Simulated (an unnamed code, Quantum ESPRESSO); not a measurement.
## Mo1-xWxS2 sheet: energy of mixing

What does it cost to mix the two end members?

Calculated with Quantum ESPRESSO 7.5, PBEsol, GBRV 1.5 ultrasoft potentials, cutoff 680 eV, Fermi–Dirac smearing 0.02 eV, k-mesh 5×5×2, no spin polarisation, no spin-orbit coupling.

Each composition is one ordered cell of the monolayer structure with 4 sites to fill (x is the share of W on the Mo sites), chosen so that its near-neighbour pairs are as close to random as the cell allows, with the vacuum held and the sheet relaxed in its plane. The cell at x = 0.25: a = 6.2811 Å, b = 6.2811 Å, c = 18.1303 Å, α = 90.00°, β = 90.00°, γ = 120.00°.

| x | formula | space group | mixing energy for each mixed site (meV) |
| --- | --- | --- | --- |
| 0 | MoS2 | P-6m2 | 0.0 |
| 0.25 | Mo3WS8 | P-6m2 | −4.7 |
| 0.75 | MoW3S8 | P-6m2 | −4.7 |
| 1 | WS2 | P-6m2 | 0.0 |

**Question.** Fit the trend and give the value at x = 0.5, a row left out above.

The law is y = (1 − x) y0 + x y1 − b x(1 − x). With w = x(1 − x) and δ the distance of each inner row from the straight line, b = −Σδw/Σw².

```
   x       w     δ
0.25  0.1875  −4.7
0.75  0.1875  −4.7
```

Σδw = −1.763 and Σw² = 0.07031, so b = 25 meV. At x = 0.5 the law gives −6.3 meV. The run itself gives −6.3 meV, so the estimate misses by 0.0 meV, a rounding's worth.

The interaction parameter of a regular solution is Ω = −b = −25 meV for each mixed site. It is negative, so mixing lowers the energy and ordering is more likely than separation.

One small ordered cell stands for each composition, so a random alloy may differ.

Measured cost of this study's runs, whether or not they are used above, on shared hosts:

| program | run | level | formula | atoms | k-mesh | cutoff | hardware | wall time |
| --- | --- | --- | --- | --- | --- | --- | --- | --- |
| unnamed code | cell relaxation | PBE-D3(BJ) | MoS2 | 6 | 10×10×3 | 600 eV | 4 threads of Arm Neoverse V2 | 13 s |
| unnamed code | cell relaxation | PBE-D3(BJ) | WS2 | 6 | 10×10×3 | 600 eV | 4 threads of Arm Neoverse V2 | 13 s |

[Logs are printed without paths, hosts, clocks, repeated set-up lines and the standing remarks that a program may print on its own settings, such as how far it seeks lower states.]
